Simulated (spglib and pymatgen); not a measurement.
```
CELL_PARAMETERS angstrom
      4.72992     0.00000     0.00000
     -0.49650     7.24737     0.00000
     -1.02073    -2.43455     8.61994
ATOMIC_POSITIONS crystal
  Pd 0.00000 0.50000 0.50000
  Se 0.67472 0.27888 0.29479
  Se 0.32528 0.72112 0.70521
  Br 0.31797 0.63813 0.35072
  Br 0.68203 0.36187 0.64928
  Br 0.75065 0.32623 0.05545
  Br 0.24935 0.67377 0.94455
  Br 0.08689 0.99897 0.71618
  Br 0.91311 0.00103 0.28382
```

Q: Compute the reciprocal basis b1, b2, b3 (a_i·b_j = 2π δ_ij).

A: rows in 1/Å:
```
1.3284  0.0910  0.1830
0.0000  0.8670  0.2449
0.0000  0.0000  0.7289
```

Zone volume 0.8395 Å⁻³.

Q: How many irreducible k-points remain of a Γ-centred 7×5×4 mesh, with time reversal?

A: 71 of 140.

Structure: Materials Project mp-29496, relaxed with DFT. Worked out with spglib and pymatgen to 0.01 Å.
